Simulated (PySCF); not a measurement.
Gas-phase reaction: 2 HPO2 → 2 PO + O + H2O

Method: PySCF energies plus ideal-gas RRHO corrections (1 bar). † marks an energy on the PBE0/def2-TZVP geometry and frequencies; other levels use their own. 6-31G* has spherical d functions here. Open shells (unrestricted): PO (multiplicity 2), O (multiplicity 3); the rest are closed-shell singlets. Spin-orbit splitting is ignored; it lowers the true energy and changes the entropy of PO, O. HPO2: computed as isolated molecules; such fragments, hydroxides, amides, oligomers or adducts are transient or little studied in the gas.

PBE/def2-TZVP† gives ΔH°(298 K) = 896 kJ.

### Question
What do ωB97X-V/def2-TZVP†, HF/6-31G*, HF/def2-TZVP† give?

### Answer
ωB97X-V/def2-TZVP†: 879 kJ; HF/6-31G*: 536 kJ; HF/def2-TZVP†: 576 kJ. For scale, ΔH°(298 K) is 896 kJ at this level, 894 kJ at ωB97M-V/def2-TZVP†, and runs from 536 to 1255 kJ over the 20 levels computed.
